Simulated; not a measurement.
# MgS/CdS: short-period superlattices

How do the layer thicknesses change the gap of MgS/CdS? The crystals are MgS zinc blende(001) and CdS zinc blende(001), on a common net of side 4.115 Å (+2.1 % and -2.0 % against typed lattice constants near PBE's). Layer spacings come from each crystal relaxed along the normal on that net, and the joins take bond lengths estimated from both crystals. The stacks are then relaxed. The first steps treat the bulk crystals alone. LDA has lattice constants of its own, so the true strain differs.

Main program and level: unnamed code; LDA DFT, plane waves, PAW files, in the first sound run; inputs show where later runs differ.

## Step 1: The starting structure

The structure is tetragonal, space group I-4m2 (No. 119). Conventional cell: a = 4.115 Å, b = 4.115 Å, c = 5.616 Å, α = 90.00°, β = 90.00°, γ = 90.00°. Nearest to Mg lie 4 S at 2.49 Å. Nearest to S lie 4 Mg at 2.49 Å. Farther neighbours and most contacts between anions are not listed.

## Step 2: Relaxing along the normal, strain 0.021, crystal MgS zinc blende(001)

The crystal is held to the common net and relaxed along the normal.

Contents of input.yaml:

```yaml
crystal:
  lattice:
    - [4.115, 0.0, 0.0]
    - [0.0, 4.115, 0.0]
    - [0.0, 0.0, 5.6163578336]
  atoms:
    - { symbol: Mg, position: [0.0, 0.0, 0.0] }
    - { symbol: S, position: [0.5, 0.0, 0.25] }
    - { symbol: Mg, position: [0.5, 0.5, 0.5] }
    - { symbol: S, position: [0.0, 0.5, 0.75] }
kpoints:
  mp_grid: { grid: [6, 6, 4] }
scf:
  occupations: { method: fixed }
  max_iter: 120
hamiltonian:
  xc: lda
output: {}
relax:
  f_tol: 0.01
  max_steps: 40
  cell: { fix: [a, b, angles] }
```

On the command line:

```console
> dft run input.yaml --threads 4 --pin off --max-ram 10240MiB --backend cpu --events-out ev --progress --plain --runs-dir out
```

Numbers of over 12 decimals in the logs are rounded to 6 here.

The program printed:

```text
Engine: dft, aarch64-unknown-linux-gnu
Pseudopotentials: kind: paw
Pseudopotential: Mg, paw, valence charge 10, recommended cutoff 420 eV (normal), Mg.paw
Pseudopotential: S, paw, valence charge 6, recommended cutoff 420 eV (normal), S.paw
Functional definition: SPW92
  exchange = slater_x
  correlation = pw_c
Crystal: 4 atoms, lattice volume = 95.103 Å³
Basis set: ecut = 420 eV, 1851 PW (Γ)
Bands: 20, of which v1, the nominal top of the filled ones, is band 16 counted from 1 (15 counted from 0)
Symmetry: 16 space group operations
Space group: I-4m2 (ITA 119), of the structure as read, at distance tolerance 4.6e-5 Å
k-points: 30 of 144 (time reversal used)
Non-local potential: Mg, projectors of the file, l = 0: 3, l = 1: 2, l = 2: 1
Non-local potential: S, projectors of the file, l = 0: 2, l = 1: 2, l = 2: 2
PAW form: soft (Blöchl's): semilocal exchange-correlation on the pseudo side does not see the compensation charge
PAW frozen core: Mg, regenerated for the run's functional, and the local potential with it (the file was generated under x = pbe(κ = 0.804, μ = 0.219515), c = pbe(β = 0.066725))
PAW frozen core: S, regenerated for the run's functional, and the local potential with it (the file was generated under x = pbe(κ = 0.804, μ = 0.219515), c = pbe(β = 0.066725))
PAW one-centre angular grid: Mg, 110 points (default); XC on 64 Gauss nodes
PAW one-centre angular grid: S, 110 points (default); XC on 64 Gauss nodes
Initial density: superposition of atomic densities (neutral atoms: chi_scale 0, normalization atom), corrected by the library's trained network
Initial wavefunctions: pseudopotential atomic-orbital guess
Functional: x = slater, c = lda
SCF iter   1: F=—  HF=-5547.910564 eV  |F-HF|=—  |Δ(HF+E_count)|=         —  Δρ=5.82e-3  dr2=2.65e-2  ethr=1.77e-3  ⟨swp⟩=5.0  Hψ=2604  notcnv=0  defer=57
preconditioner: auto → Resta (q_TF=auto, 2.275 Å⁻¹)  ε∞=3.6  [insulator: Δε(μ)=2.836 eV  Ē_g=9.368 eV  n_scr=20 (ndim 8)  ℏωp=15.2 eV  f_vac=0.026  ε∞_Penn≈3.6]
SCF iter   2: F=—  HF=-5547.896620 eV  |F-HF|=—  |Δ(HF+E_count)|=   1.39e-2  Δρ=2.84e-3  dr2=7.14e-3  ethr=8.29e-5  ⟨swp⟩=3.0  Hψ=1352  notcnv=0  defer=60
SCF iter   3: F=—  HF=-5547.894052 eV  |F-HF|=—  |Δ(HF+E_count)|=   2.57e-3  Δρ=5.43e-4  dr2=2.07e-4  ethr=2.23e-5  ⟨swp⟩=3.0  Hψ=1138  notcnv=0  defer=60
SCF iter   4: F=—  HF=-5547.894032 eV  |F-HF|=—  |Δ(HF+E_count)|=   1.99e-5  Δρ=1.23e-4  dr2=2.92e-5  ethr=6.46e-7  ⟨swp⟩=2.0  Hψ=834  notcnv=0  defer=59
SCF iter   5: F=—  HF=-5547.894025 eV  |F-HF|=—  |Δ(HF+E_count)|=   6.52e-6  Δρ=3.12e-5  dr2=9.04e-7  ethr=9.14e-8  ⟨swp⟩=2.0  Hψ=804  notcnv=0
SCF iter   6: F=—  HF=-5547.894026 eV  |F-HF|=—  |Δ(HF+E_count)|=   6.53e-7  Δρ=1.17e-5  dr2=1.25e-7  ethr=3.13e-10  ⟨swp⟩=5.0  Hψ=2316  notcnv=0
SCF iter   7: F=-5547.894026 eV  HF=-5547.894026 eV  |F-HF|=5.69e-10  |Δ(HF+E_count)|=   3.57e-8  Δρ=1.56e-6  dr2=3.30e-9  ethr=3.13e-10  ⟨swp⟩=4.0  Hψ=1919  notcnv=0
SCF 1 converged in 7 iterations: F = -5547.894026 eV  dr2 = 3.30e-9
  greatest PAW one-centre occupation: 1.000 electrons in one spin orbital (limit 2), on the Mg atom at site 2 (counted from 0), in its partial waves of l = 0
relax step   1: F+E_penalty+E_count = -5547.89402570 eV  Δ(F+E_penalty+E_count) = +0.000e0 eV  max|allowed force component| = 1.475e-17 eV/Å  Δτ_max = 0.0000 Å  P = -4.345 GPa  Ω = 95.103 Å³  fix = [a, b, alpha, beta, gamma]  reactions: a -4.611, b -4.611 GPa  (7 SCF iters, dr2 threshold 1.00e-7 eV, accepted)
Crystal: 4 atoms, lattice volume = 91.392 Å³
Basis set: ecut = 420 eV, 1803 PW (Γ)
Initial density: handed on by an earlier stage of this run
Initial wavefunctions: those handed on with the density
iter 1 solved again at ethr=1.51e-5 eV; its pass at ethr=3.10e-3 eV (dr2=4.82e-3 eV) is discarded
SCF iter   1: F=—  HF=-5547.958990 eV  |F-HF|=—  |Δ(HF+E_count)|=         —  Δρ=1.92e-3  dr2=4.90e-3  ethr=1.51e-5  ⟨swp⟩=2.8  Hψ=3374  notcnv=0  defer=30
automatic band count: iteration 1 solves 19 bands in place of 20: the levels show a gap, and the empty bands left out lie too high to hold charge; the band table lists the bands solved (type scf.n_extra_bands for more)
preconditioner: auto → Resta (q_TF=auto, 2.291 Å⁻¹)  ε∞=3.8  [insulator: Δε(μ)=3.032 eV  Ē_g=9.250 eV  n_scr=18 (ndim 8)  ℏωp=15.5 eV  f_vac=0.010  ε∞_Penn≈3.8]
SCF iter   2: F=—  HF=-5547.958200 eV  |F-HF|=—  |Δ(HF+E_count)|=   7.90e-4  Δρ=1.14e-3  dr2=1.72e-3  ethr=1.51e-5  ⟨swp⟩=2.1  Hψ=654  notcnv=0  defer=30
SCF iter   3: F=—  HF=-5547.957988 eV  |F-HF|=—  |Δ(HF+E_count)|=   2.12e-4  Δρ=2.33e-4  dr2=8.50e-5  ethr=5.36e-6  ⟨swp⟩=2.4  Hψ=743  notcnv=0  defer=30
SCF iter   4: F=—  HF=-5547.957980 eV  |F-HF|=—  |Δ(HF+E_count)|=   8.71e-6  Δρ=5.61e-5  dr2=2.14e-6  ethr=2.66e-7  ⟨swp⟩=3.0  Hψ=1040  notcnv=0  defer=1
SCF iter   5: F=-5547.957981 eV  HF=-5547.957981 eV  |F-HF|=4.27e-9  |Δ(HF+E_count)|=   1.21e-6  Δρ=9.43e-6  dr2=7.86e-8  ethr=1.25e-9  ⟨swp⟩=4.1  Hψ=2105  notcnv=0
SCF 2 converged in 5 iterations: F = -5547.957981 eV  dr2 = 7.86e-8
  greatest PAW one-centre occupation: 1.000 electrons in one spin orbital (limit 2), on the Mg atom at site 2 (counted from 0), in its partial waves of l = 1
relax step   2: F+E_penalty+E_count = -5547.95798089 eV  Δ(F+E_penalty+E_count) = -6.396e-2 eV  max|allowed force component| = 1.913e-16 eV/Å  Δτ_max = 0.0000 Å  P = -2.595 GPa  Ω = 91.392 Å³  energy of the carried Pulay correction = +1.497e-4 eV  fix = [a, b, alpha, beta, gamma]  reactions: a -3.049, b -3.049 GPa  (5 SCF iters, dr2 threshold 4.00e-7 eV, accepted)
Crystal: 4 atoms, lattice volume = 88.443 Å³
Basis set: ecut = 420 eV, 1697 PW (Γ)
iter 1 solved again at ethr=9.89e-6 eV; its pass at ethr=3.10e-3 eV (dr2=3.16e-3 eV) is discarded
SCF iter   1: F=—  HF=-5547.974057 eV  |F-HF|=—  |Δ(HF+E_count)|=         —  Δρ=1.60e-3  dr2=3.20e-3  ethr=9.89e-6  ⟨swp⟩=2.8  Hψ=3381  notcnv=0  defer=30
automatic band count: iteration 1 solves 19 bands in place of 20: the levels show a gap, and the empty bands left out lie too high to hold charge; the band table lists the bands solved (type scf.n_extra_bands for more)
preconditioner: auto → Resta (q_TF=auto, 2.303 Å⁻¹)  ε∞=3.8  [insulator: Δε(μ)=3.127 eV  Ē_g=9.358 eV  n_scr=18 (ndim 8)  ℏωp=15.8 eV  f_vac=0.007  ε∞_Penn≈3.8]
SCF iter   2: F=—  HF=-5547.973550 eV  |F-HF|=—  |Δ(HF+E_count)|=   5.08e-4  Δρ=9.42e-4  dr2=1.11e-3  ethr=9.89e-6  ⟨swp⟩=2.6  Hψ=740  notcnv=0  defer=30
SCF iter   3: F=—  HF=-5547.973427 eV  |F-HF|=—  |Δ(HF+E_count)|=   1.23e-4  Δρ=1.84e-4  dr2=4.91e-5  ethr=3.47e-6  ⟨swp⟩=2.5  Hψ=795  notcnv=0  defer=27
SCF iter   4: F=—  HF=-5547.973429 eV  |F-HF|=—  |Δ(HF+E_count)|=   1.93e-6  Δρ=4.22e-5  dr2=1.20e-6  ethr=1.54e-7  ⟨swp⟩=2.7  Hψ=1094  notcnv=0
SCF iter   5: F=-5547.973429 eV  HF=-5547.973429 eV  |F-HF|=1.83e-8  |Δ(HF+E_count)|=   5.75e-7  Δρ=1.11e-5  dr2=9.05e-8  ethr=1.25e-9  ⟨swp⟩=4.1  Hψ=1903  notcnv=0
SCF 3 converged in 5 iterations: F = -5547.973429 eV  dr2 = 9.05e-8
relax step   3: F+E_penalty+E_count = -5547.97342939 eV  Δ(F+E_penalty+E_count) = -1.545e-2 eV  max|allowed force component| = 8.066e-17 eV/Å  Δτ_max = 0.0000 Å  P = -0.992 GPa  Ω = 88.443 Å³  energy of the carried Pulay correction = +2.729e-4 eV  fix = [a, b, alpha, beta, gamma]  reactions: a -1.502, b -1.502 GPa  (5 SCF iters, dr2 threshold 4.00e-7 eV, accepted)
Initial wavefunctions: pseudopotential atomic-orbital guess (no wavefunctions were taken with the density)
iter 1 solved again at ethr=1.75e-7 eV; its pass at ethr=3.10e-3 eV (dr2=5.61e-5 eV) is discarded
SCF iter   1: F=—  HF=-5547.973180 eV  |F-HF|=—  |Δ(HF+E_count)|=         —  Δρ=4.47e-5  dr2=2.55e-7  ethr=1.75e-7  ⟨swp⟩=3.0  Hψ=4131  notcnv=0  defer=60
preconditioner: auto → Resta (q_TF=auto, 2.303 Å⁻¹)  ε∞=3.7  [insulator: Δε(μ)=3.112 eV  Ē_g=9.677 eV  n_scr=18 (ndim 8)  ℏωp=15.8 eV  f_vac=0.009  ε∞_Penn≈3.7]
SCF iter   2: F=—  HF=-5547.973180 eV  |F-HF|=—  |Δ(HF+E_count)|=   6.35e-7  Δρ=2.26e-5  dr2=6.30e-8  ethr=7.97e-10  ⟨swp⟩=2.7  Hψ=1161  notcnv=0  defer=59
SCF iter   3: F=—  HF=-5547.973180 eV  |F-HF|=—  |Δ(HF+E_count)|=   9.72e-8  Δρ=2.99e-6  dr2=2.81e-9  ethr=1.97e-10  ⟨swp⟩=2.1  Hψ=945  notcnv=0  defer=59
SCF iter   4: F=—  HF=-5547.973180 eV  |F-HF|=—  |Δ(HF+E_count)|=   2.86e-9  Δρ=4.53e-7  dr2=1.65e-10  ethr=8.79e-12  ⟨swp⟩=2.4  Hψ=830  notcnv=0  defer=59
SCF iter   5: F=-5547.973180 eV  HF=-5547.973180 eV  |F-HF|=2.73e-12  |Δ(HF+E_count)|=  9.37e-11  Δρ=1.17e-7  dr2=1.61e-11  ethr=1.00e-12  ⟨swp⟩=4.1  Hψ=1924  notcnv=0
SCF 4 converged in 5 iterations: F = -5547.973180 eV  dr2 = 1.61e-11
relax step   4: F+E_penalty+E_count = -5547.97318036 eV  Δ(F+E_penalty+E_count) = +2.490e-4 eV  max|allowed force component| = 3.903e-17 eV/Å  Δτ_max = 0.0000 Å  P = -0.993 GPa  Ω = 88.443 Å³  fix = [a, b, alpha, beta, gamma]  reactions: a -1.502, b -1.502 GPa  stress off target by 2.63e-2 GPa on what of the cell is left free  SCF on the basis re-selected at this cell (its energy is not comparable with the rows above)  (5 SCF iters)
basis re-selected at this cell: Δ(F+E_penalty+E_count) = +2.490e-4 eV, ΔP = -0.000 GPa vs the last step (what re-selecting the basis moved, of the pressure what is left beyond the Pulay correction that the steps carried, after the strain that the cell walked since its last selection, with what the two solves' SCF thresholds leave and, on support functions, any second-order correction that the steps lacked; it is no measure of the basis error at this ecutwfc). The dense FFT grid was sized anew with the basis: this SCF ran on 30×30×36 points, the steps before it on 30×30×40, so part of this shift can come from that change (see relax.cell in the input reference). [rest of the remark cut]
SCF converged after 5 iterations
Free energy (F): -5547.973180 eV
Harris-Foulkes:  -5547.973180 eV  (|F-HF|=2.73e-12)
Internal energy: -5547.973180 eV  (E = F + TS)
E sigma→0 (E₀):  -5547.973180 eV
Fermi energy:    3.313161 eV
--- Per-component energies (eV) ---
  E_band       = -736.603122
  E_kinetic    = 369.581470
  E_local      = -3739.195837  (includes V_loc(G=0)·N_el)
  E_nonlocal   = 250.965385
  E_hartree    = 1351.316293
  E_xc         = -251.874153
  E_vxc        = -252.649665  (∫ρ·V_xc dr)
  E_paw        = -1680.086956  (= ΣΔE_a)
  E_vpaw       = -67.936920  (= ΣTr[D̂ρ^β])
  E_aug_tail   = -0.000000  (compensation charges beyond the density's cutoff)
  E_ewald      = -1849.286737
  E_core_change = 0.607354  (= ΣΔE_core)
  E_smearing   = -0.000000  (= −TS)
  E_closure    = -0.000000  (closes the sum)
  Σ components = -5547.973180   (vs F -5547.973180, Δ=0.00e0)
--- Forces (eV/Å), atoms counted from 1 ---
  atom   1  Mg     0.00000000    -0.00000000    -0.00000000
  atom   2  S     -0.00000000     0.00000000     0.00000000
  atom   3  Mg     0.00000000    -0.00000000    -0.00000000
  atom   4  S     -0.00000000     0.00000000     0.00000000
  max |Σ_I F_I| component: 6.59e-17 eV/Å
--- Stress (GPa, compression-positive) ---
       -1.501936       0.000000      -0.000000
        0.000000      -1.501936      -0.000000
       -0.000000      -0.000000       0.026311
  P = ⅓ Tr σ = -0.9925 GPa (-9.925 kbar)
--- Relaxed structure (3 steps of the walk, 3 accepted, 1 SCFs on fresh bases) ---
  F+E_penalty+E_count = -5547.97318036 eV   max|allowed force component| = 3.903e-17 eV/Å   (the final SCF, on the basis selected at the relaxed cell)
  cell:  # Å, volume = 88.4429 Å³
    - [4.115, 0.0, 0]
    - [0.0, 4.115, 0.0]
    - [0, 0.0, 5.223042]
  atoms:
    - { symbol: Mg, position: [0, 0, 0] }
    - { symbol: S, position: [0.5, 0, 0.250000] }
    - { symbol: Mg, position: [0.5, 0.5, 0.500000] }
    - { symbol: S, position: [0, 0.5, 0.750000] }
```

Wall time 4.4 s (4 threads of Arm Neoverse V1, shared host); peak memory 0.35 GiB; 16 s of CPU time.

Relaxation path:

| step | energy less that of the first step (eV) | largest force component (eV/Å) | pressure (GPa) | volume (Å³) |
| --- | --- | --- | --- | --- |
| 1 | 0.0000 | 0.0000 | -4.35 | 95.10 |
| 2 | -0.0640 | 0.0000 | -2.60 | 91.39 |
| 3 | -0.0794 | 0.0000 | -0.99 | 88.44 |
| 4* | -0.0792 | 0.0000 | -0.99 | 88.44 |

Relaxation steps marked * repeat the geometry before them on a plane-wave basis chosen anew for their cell, so energy and pressure can jump there.

Forces are held to the 16 operations that the run works with; a distortion that breaks them can't arise in this run.

| conventional cell, symmetrised | before | after | change |
| --- | --- | --- | --- |
| a (Å) | 4.115 | 4.115 | +0.0 % |
| b (Å) | 4.115 | 4.115 | +0.0 % |
| c (Å) | 5.616 | 5.223 | -7.0 % |
| volume (Å³/atom) | 23.78 | 22.11 | -7.0 % |

The relaxed structure:

```xyz
4
Lattice="4.1150 0.0000 0.0000 0.0000 4.1150 0.0000 0.0000 0.0000 5.2230" Properties=species:S:1:pos:R:3 pbc="T T T"
Mg    0.0000    0.0000    0.0000
S     2.0575    0.0000    1.3058
Mg    2.0575    2.0575    2.6115
S     0.0000    2.0575    3.9173
```

Numbers from this step:

| Quantity | Value |
| --- | --- |
| free energy | -5547.9732 eV |
| Fermi energy | 3.313 eV |
| pressure | -0.9925 GPa |

## Step 3: The bulk crystal and its band edges, strain 0.021, crystal MgS zinc blende(001)

The band edges of this cell are searched, off the mesh as well.

Edit input.yaml of step 2 so:

```diff
@@ -4,3 +4,3 @@
     - [0.0, 4.115, 0.0]
-    - [0.0, 0.0, 5.6163578336]
+    - [0.0, 0.0, 5.2230421846]
   atoms:
@@ -12,2 +12,3 @@
   mp_grid: { grid: [6, 6, 4] }
+  band_path: { path: [VBM, CBM], npoints: 24 }
 scf:
@@ -17,6 +18,7 @@
   xc: lda
-output: {}
-relax:
-  f_tol: 0.01
-  max_steps: 40
-  cell: { fix: [a, b, angles] }
+output:
+  eigenvalues: true
+checkpoint:
+  write: MgS.run
+  compress: false
+  write_wavefunctions: false
```

The program printed:

```text
[...]
Crystal: 4 atoms, lattice volume = 88.443 Å³
Basis set: ecut = 420 eV, 1697 PW (Γ)
Bands: 20, of which v1, the nominal top of the filled ones, is band 16 counted from 1 (15 counted from 0)
Symmetry: 16 space group operations
[...]
k-points: 30 of 144 (time reversal used)
[...]
SCF iter   1: F=—  HF=-5547.989301 eV  |F-HF|=—  |Δ(HF+E_count)|=         —  Δρ=6.09e-3  dr2=2.45e-2  ethr=1.77e-3  ⟨swp⟩=4.9  Hψ=2592  notcnv=0  defer=59
[...]
SCF iter   6: F=-5547.973180 eV  HF=-5547.973180 eV  |F-HF|=3.83e-8  |Δ(HF+E_count)|=   4.56e-7  Δρ=9.07e-6  dr2=5.22e-8  ethr=3.13e-10  ⟨swp⟩=5.1  Hψ=2226  notcnv=0
SCF 1 converged in 6 iterations: F = -5547.973180 eV  dr2 = 5.22e-8
[...]
NSCF: frozen V_eff on 40 k-points
[...]
SCF converged after 6 iterations
Free energy (F): -5547.973180 eV
[...]
Internal energy: -5547.973180 eV  (E = F + TS)
E sigma→0 (E₀):  -5547.973180 eV
Fermi energy:    3.313095 eV
[...]
--- Band table (eV; the first three rows and the last of 30) ---
  k-point 0: bands = [... 12 lower, 1.7347, 3.0854, 3.0854, 3.3131, 6.4257, 6.6804, 8.0613, 10.9754]
  k-point 1: bands = [... 12 lower, 1.8996, 2.5211, 2.8452, 2.8452, 7.3172, 7.4719, 8.3692, 10.3367]
  k-point 2: bands = [... 12 lower, 2.3362, 2.3362, 2.3362, 2.3362, 8.3972, 8.3972, 9.1844, 9.1844]
  k-point 29: bands = [... 12 lower, 1.2058, 1.2058, 1.7212, 1.7212, 9.0326, 9.0326, 11.2554, 11.2554]
```

Run time: 4.8 s. Hardware: 4 threads; peak memory 0.32 GiB.

This step gave:

```yaml
gap_on_the_k_mesh: 3.113 eV
gap_on_path: 3.113 eV, by band count; negative where bands overlap
edge_places_on_path: 0, 0 1/A along the path
```

Levels at VBM (eV): -2.76, -1.58, -1.58, -0.23, -0.23, 0.00, 3.11, 3.37, 4.75, 7.66.

The searched edges give 3.11 eV, as on the mesh.

(Continued in part 2 of 4.)

[Logs are printed without paths, hosts, clocks, repeated set-up lines and the standing remarks that a program may print on its own settings, such as how far it seeks lower states.]

[Hosts, paths, dates, database ids (printed as entryN), source tags and the programs' standing remarks are cut or masked in the printed files.]
